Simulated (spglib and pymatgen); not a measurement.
## Hf3Rh5 structure problem

```yaml
crystal:
  lattice:
    - [5.57577, 0.00000, 0.00000]
    - [0.00000, 10.80829, 0.00000]
    - [0.00000, 0.00000, 4.26238]
  atoms:
    - { symbol: Hf, position: [0.15599, 0.64568, 0.50000] }
    - { symbol: Hf, position: [0.84401, 0.35432, 0.50000] }
    - { symbol: Hf, position: [0.65599, 0.85432, 0.50000] }
    - { symbol: Hf, position: [0.34401, 0.14568, 0.50000] }
    - { symbol: Hf, position: [0.50000, 0.50000, 0.00000] }
    - { symbol: Hf, position: [0.00000, 0.00000, 0.00000] }
    - { symbol: Rh, position: [0.18336, 0.89317, 0.50000] }
    - { symbol: Rh, position: [0.81664, 0.10683, 0.50000] }
    - { symbol: Rh, position: [0.68336, 0.60683, 0.50000] }
    - { symbol: Rh, position: [0.31664, 0.39317, 0.50000] }
    - { symbol: Rh, position: [0.39755, 0.74171, 0.00000] }
    - { symbol: Rh, position: [0.60245, 0.25829, 0.00000] }
    - { symbol: Rh, position: [0.89755, 0.75829, 0.00000] }
    - { symbol: Rh, position: [0.10245, 0.24171, 0.00000] }
    - { symbol: Rh, position: [0.00000, 0.50000, 0.00000] }
    - { symbol: Rh, position: [0.50000, 0.00000, 0.00000] }
```

**Question.** Give it as an XYZ file.

**Answer.** 
```xyz
16
Lattice="5.5758 0.0000 0.0000 0.0000 10.8083 0.0000 0.0000 0.0000 4.2624" Properties=species:S:1:pos:R:3 pbc="T T T"
Hf     0.8698     6.9787     2.1312
Hf     4.7060     3.8296     2.1312
Hf     3.6576     9.2337     2.1312
Hf     1.9181     1.5746     2.1312
Hf     2.7879     5.4041     0.0000
Hf     0.0000     0.0000     0.0000
Rh     1.0224     9.6536     2.1312
Rh     4.5534     1.1546     2.1312
Rh     3.8103     6.5588     2.1312
Rh     1.7655     4.2495     2.1312
Rh     2.2166     8.0166     0.0000
Rh     3.3591     2.7917     0.0000
Rh     5.0045     8.1958     0.0000
Rh     0.5712     2.6125     0.0000
Rh     0.0000     5.4041     0.0000
Rh     2.7879     0.0000     0.0000
```

Structure: Materials Project mp-17045, relaxed with DFT. By spglib and pymatgen, symprec 0.01 Å.
